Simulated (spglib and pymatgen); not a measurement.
**Tb(CoB)$_{4}$ in P4₂/nmc**

```cif
data_B8Co8Tb2
_chemical_formula_sum 'Tb2 Co8 B8'
_space_group_name_H-M_alt 'P42/nmc :1'
_space_group_IT_number 137
_space_group_name_Hall 'P 4n 2n -1n'
_cell_length_a 5.00044
_cell_length_b 5.00044
_cell_length_c 6.97817
_cell_angle_alpha 90.000
_cell_angle_beta 90.000
_cell_angle_gamma 90.000
loop_
_space_group_symop_operation_xyz
  'x, y, z'
  '-y+1/2, x+1/2, z+1/2'
  '-x, -y, z'
  'y+1/2, -x+1/2, z+1/2'
  'x+1/2, -y+1/2, -z+1/2'
  '-y, -x, -z'
  '-x+1/2, y+1/2, -z+1/2'
  'y, x, -z'
  '-x+1/2, -y+1/2, -z+1/2'
  'y, -x, -z'
  'x+1/2, y+1/2, -z+1/2'
  '-y, x, -z'
  '-x, y, z'
  'y+1/2, x+1/2, z+1/2'
  'x, -y, z'
  '-y+1/2, -x+1/2, z+1/2'
loop_
_atom_site_label
_atom_site_type_symbol
_atom_site_symmetry_multiplicity
_atom_site_Wyckoff_symbol
_atom_site_fract_x
_atom_site_fract_y
_atom_site_fract_z
_atom_site_occupancy
Tb1 Tb 2 a 0.00000 0.00000 0.00000 1
Co1 Co 8 g 0.00000 0.24554 0.36312 1
B1 B 8 g 0.32566 0.00000 0.34200 1
```

How many optical modes are there at Γ, of which symmetry, and which show in IR and Raman spectra?

Point group 4/mmm, 18 atoms in the primitive cell, 54 modes. Γ = 4A1g + 2A2g + 5B1g + 2B2g + 7Eg + 2A1u + 5A2u + 2B1u + 4B2u + 7Eu. Acoustic: A2u + Eu. IR active: 4A2u + 6Eu. Raman active: 4A1g + 5B1g + 2B2g + 7Eg. Silent: 2A2g + 2A1u + 2B1u + 4B2u. (Labels as in phonopy's character tables, standard setting.)

The structure is the DFT-relaxed one (GGA, GGA+U or r2SCAN) of Materials Project entry mp-1106036. (spglib and pymatgen; tolerance 0.01 Å.)
